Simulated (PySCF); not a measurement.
Gas-phase reaction: 3 PH = PH3 + P2

Energies from PySCF, thermal terms from the rigid-rotor harmonic-oscillator model, ideal gas at 1 bar. 'Table' is the NASA 1993 thermochemical table (part measured, part estimated). † marks an energy on the PBE0/def2-TZVP geometry and frequencies; other levels use their own. 6-31G* has spherical d functions here. Open shells (unrestricted): PH (multiplicity 3); the rest are closed-shell singlets. B3LYP is the form with VWN-RPA correlation. The harmonic model lacks anharmonicity and excited electronic states, which grow with temperature; levels with a mode under 35 cm⁻¹ are left out. The table's entry may be an old estimate for PH, P2 (not checked at source).

ΔH° and ΔS° at 298 K: table -559 kJ, -161 J/K; B3LYP/6-31G* -501 kJ, -160 J/K; B3LYP/def2-TZVP† -523 kJ, -160 J/K; BLYP/def2-TZVP† -542 kJ, -160 J/K.

Problem. With the heat capacities included, give log10 K at 800, 1200, 1400, 1600, 2000 K for each.

Solution. 
```
T (K)  table  B3LYP/6-31G*  B3LYP/def2-TZVP†  BLYP/def2-TZVP†
-----  -----  ------------  ----------------  ---------------
800     27.9          24.1              25.6             26.8
1200    15.7          13.1              14.1             14.9
1400    12.2          10.0              10.8             11.5
1600     9.6           7.6               8.4              9.0
2000     5.9           4.4               5.0              5.5
```
Ten kJ in ΔG° is worth 0.65 decades in K at 800 K and 0.26 at 2000 K. Holding ΔH° and ΔS° at their 298 K values would give 6.2 (table), 4.7 (B3LYP/6-31G*), 5.3 (B3LYP/def2-TZVP†) at 2000 K.
